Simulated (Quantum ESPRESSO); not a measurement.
```cif
data_tmin
_symmetry_space_group_name_H-M 'Pm-3m'
_symmetry_Int_Tables_number 221
_cell_length_a 3.7390
_cell_length_b 3.7390
_cell_length_c 3.7390
_cell_angle_alpha 90.000
_cell_angle_beta 90.000
_cell_angle_gamma 90.000
_cell_volume 52.27
loop_
_atom_site_label
_atom_site_type_symbol
_atom_site_symmetry_multiplicity
_atom_site_Wyckoff_symbol
_atom_site_fract_x
_atom_site_fract_y
_atom_site_fract_z
_atom_site_occupancy
Tm1 Tm 1 b 0.50000 0.50000 0.50000 1
In1 In 1 a 0.00000 0.00000 0.00000 1
_calc_subject 'Fixed-spin-moment curve of TmIn'
_calc_method 'PBE with U = 4.8 eV on Tm f (atomic projectors); plane waves with SSSP 1.3 efficiency PBE potentials, no spin-orbit coupling (and 1 further level or step)'
_calc_program 'Quantum ESPRESSO 7.5'
_calc_settings_of_one_run 'SSSP 1.3 efficiency PBE, cutoff 680.28 eV, 8×8×8 k-mesh, 26 bands, fermi-dirac occupations, smearing width 0.1 eV, collinear spin, SCF threshold 4.00e-9, Hubbard form dudarev, Hubbard projectors atomic, starting moments 2 0 μB'
_calc_cost '9 runs, 18 min in all on 2 MPI ranks of Arm Neoverse V2, shared host (the runs of this entry)'
_calc_notes 'The run is spin-polarised, with a total moment of 1.08 μB a cell (absolute 1.10). Known weakness: open f shell state may not be lowest. The cell holds one seeded atom, so opposed orders, which may lie lower, cannot form in it. Open 4f shells have many stationary orbital fillings, so the state need not be the lowest, and spin-only moments miss the orbital part. Degenerate orbitals of a corrected shell are partly filled. Whether a state of lower symmetry lies under this one was not tested; under a U it often does.'
_calc_moment_of_the_free_run '1.08 μB a cell'
_calc_delta_e_delta_m2_from_the_lowest_point_to_1p40_and_to_0p84_mu_b '342 and 286 meV/μB²'
```

[Logs and program files are shortened in this print: banners, set-up blocks, solver, clock and traceback lines can be left out without a mark of their own.]

[Logs are printed without paths, hosts, clocks, repeated set-up lines and the standing remarks that a program may print on its own settings, such as how far it seeks lower states.]

[Hosts, paths, dates, database ids (printed as entryN), source tags and the programs' standing remarks are cut or masked in the printed files.]

[Where a cell is said to come from a database of computed structures, the database is the Materials Project.]
